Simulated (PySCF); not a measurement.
Gas-phase reaction: 3 GeH₃F ⇌ GeHF₃ + 2 GeH₂ + 4 H

Computed with PySCF and rigid-rotor harmonic-oscillator thermochemistry at 1 bar. † marks an energy on the PBE0/def2-TZVP geometry and frequencies; other levels use their own. MP2 and CCSD(T) freeze the core. Open shells (unrestricted): H (multiplicity 2); the rest are closed-shell singlets. Ge: all electrons, no relativistic terms. GeHF₃, GeH₂: computed as isolated molecules; such fragments, hydroxides, amides, oligomers or adducts are transient or little studied in the gas. MP2 isn't extrapolated to the basis-set limit. CCSD(T) isn't extrapolated to the basis-set limit.

```tsv
level	ΔH°(298 K), kJ
BLYP/def2-TZVP†	1122
CCSD(T)/def2-SVP†	[?]
CCSD(T)/def2-TZVPP†	1180
MP2/def2-SVP†	1116
MP2/def2-TZVPP†	1160
PBE/def2-SVP	1128
PBE/def2-TZVP†	[?]
PBE0/def2-SVP†	[?]
ωB97M-V/def2-TZVP†	1160
ωB97X-V/def2-TZVP†	[?]
```

Question: Complete the blanks.

Answer: 
- CCSD(T)/def2-SVP†, ΔH°(298 K), kJ: 1134
- PBE/def2-TZVP†, ΔH°(298 K), kJ: 1131
- PBE0/def2-SVP†, ΔH°(298 K), kJ: 1153
- ωB97X-V/def2-TZVP†, ΔH°(298 K), kJ: 1185
